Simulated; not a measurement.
Energy landscape of H₂Ge, singlet: symmetric bend, bond length relaxed. Scanned: H-Ge-H angle. Other coordinates (Ge-H bond length) were minimised at B3LYP/def2-TZVP.

- CCSD(T)/cc-pVDZ = CCSD(T) on RHF/cc-pVDZ, cores with 3d frozen
- CASSCF(6,6)/cc-pVDZ
- MRCISD+Q/cc-pVDZ = FIC MRCISD+Q on CASSCF(6,6)/cc-pVDZ, cores with 3d frozen

Energies in kJ/mol, each method relative to its own lowest point.

```
a / °   CCSD(T)/cc-pVDZ  CASSCF(6,6)/cc-pVDZ  MRCISD+Q/cc-pVDZ
------  ---------------  -------------------  ----------------
159.81            232.6                    —             230.7
148.69            170.8                160.8             169.6
139.32            122.8                114.0             122.3
128.30             74.7                 67.7              74.7
120.35             46.6                 41.0              46.8
112.34             24.4                  [?]              24.6
98.33               1.9                  [?]               2.0
88.31               0.0                  0.0               0.0
79.88               8.2                  9.1               8.2
72.23              23.4                 25.0              23.5
60                 62.5                 65.7              62.4
```

Q: Fill in the missing entries.

A: 
- 112.34, CASSCF(6,6)/cc-pVDZ: 20.3
- 98.33, CASSCF(6,6)/cc-pVDZ: 0.4

A dash means that the run gave no value there, or that the column was ended at a point which the program doubted or which failed a test of continuity chosen for this set; such a test can also cut sound points.

The scan ran from 180.0 to 60.0; beyond the range shown the relaxed coordinates jump or full CI changes its symmetry label.
